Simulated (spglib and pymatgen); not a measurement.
Space group P4/mbm (No. 127); a = b = 5.908 Å, c = 8.376 Å, α = β = γ = 90.00°

```csv
atom,site,symmetry,x,y,z
K,4f,2.mm,0.0000,0.5000,0.2481
Mn,2b,4/m..,0.5000,0.5000,0.5000
Mn,2a,4/m..,0.0000,0.0000,0.0000
F,4h,m.2m,0.2257,0.2743,0.5000
F,4g,m.2m,0.2501,0.2499,0.0000
F,4e,4..,0.0000,0.0000,0.2500
```

**Question.** Compute the powder pattern for Cu Kα1 radiation (λ = 1.54056 Å).

**Answer.** Simulated powder pattern, Cu Kα1, λ = 1.54056 Å (kinematic, ideal powder, no thermal factors, no anomalous dispersion; the 30 strongest lines at most, above 1 %, up to 2θ = 90°):

```tsv
2θ (°)	d (Å)	I/Imax (%)	hkl
21.20	4.188	13	(002)
21.25	4.178	26	(110)
30.19	2.958	100	(112)
30.23	2.954	52	(200)
37.22	2.414	17	(202)
43.16	2.094	36	(004)
43.28	2.089	69	(220)
48.59	1.872	5.1	(114)
48.67	1.869	4.7	(222)
48.70	1.868	5.6	(310)
53.60	1.708	19	(204)
53.67	1.706	37	(312)
62.78	1.479	38	(224)
62.87	1.477	18	(400)
67.08	1.394	3.6	(314)
67.14	1.393	1.4	(402)
71.15	1.324	7.2	(116)
71.31	1.321	6.6	(332)
71.33	1.321	7.9	(420)
75.38	1.260	1.5	(422)
79.31	1.207	17	(404)
87.07	1.118	8.7	(316)
87.16	1.117	9.2	(424)
87.22	1.117	8.1	(512)
```

Coordinates from mp-560382 of the Materials Project (computed, not measured). By spglib and pymatgen, symprec 0.01 Å.
